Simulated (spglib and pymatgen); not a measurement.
The cell below is in an arbitrary setting: basis, origin, orientation and order of atoms are not standard.

```
CELL_PARAMETERS angstrom
      0.01239     5.12956    -4.22602
     -1.23013    -1.00786    -6.45312
     -6.92356     6.24439   -13.34552
ATOMIC_POSITIONS crystal
  F  0.67577 0.85539 0.38721
  F  0.10911 0.72207 0.95387
  F  0.10911 0.85539 0.38721
  F  0.54245 0.28873 0.95387
  F  0.54245 0.72207 0.95387
  F  0.67577 0.28873 0.38721
  Rb 0.10911 0.28873 0.42054
  Rb 0.10911 0.28873 0.92054
  Sc 0.10911 0.28873 0.17054
  Tl 0.10911 0.28873 0.67054
```

Q: Find the space group, the conventional cell and the occupied Wyckoff positions.

A: Cubic, point group m-3m, Pearson symbol cF40; the primitive cell holds 10 atoms. Sites, in one of the equivalent choices of origin:

Space group Fm-3m (No. 225); a = b = c = 9.3991 Å, α = β = γ = 90.00°

| atom | site | symmetry | x | y | z |
|---|---|---|---|---|---|
| Rb | 8c | -43m | 0.2500 | 0.2500 | 0.2500 |
| Sc | 4a | m-3m | 0.0000 | 0.0000 | 0.0000 |
| Tl | 4b | m-3m | 0.5000 | 0.5000 | 0.5000 |
| F | 24e | 4m.m | 0.0000 | 0.0000 | 0.2167 |

Coordinates from mp-1113855 of the Materials Project (computed, not measured). By spglib and pymatgen, symprec 0.01 Å.
